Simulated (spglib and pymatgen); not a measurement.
```cif
data_Cu2S4
_chemical_formula_sum 'Cu2 S4'
_space_group_name_H-M_alt 'Pnnm'
_space_group_IT_number 58
_space_group_name_Hall '-P 2 2n'
_cell_length_a 4.69743
_cell_length_b 5.80153
_cell_length_c 3.59231
_cell_angle_alpha 90.000
_cell_angle_beta 90.000
_cell_angle_gamma 90.000
loop_
_atom_site_label
_atom_site_type_symbol
_atom_site_symmetry_multiplicity
_atom_site_Wyckoff_symbol
_atom_site_fract_x
_atom_site_fract_y
_atom_site_fract_z
_atom_site_occupancy
Cu1 Cu 2 a 0.00000 0.00000 0.00000 1
S1 S 4 g 0.17165 0.39566 0.00000 1
```

Task: How many optical modes are there at Γ, of which symmetry, and which show in IR and Raman spectra?

Result: Point group mmm, 6 atoms in the primitive cell, 18 modes. Γ = 2Ag + 2B1g + B2g + B3g + 2Au + 2B1u + 4B2u + 4B3u. Acoustic: B1u + B2u + B3u. IR active: B1u + 3B2u + 3B3u. Raman active: 2Ag + 2B1g + B2g + B3g. Silent: 2Au. (Labels as in phonopy's character tables, standard setting.)

Structure: Materials Project mp-849086, relaxed with DFT. Analysis: spglib and pymatgen, 0.01 Å.
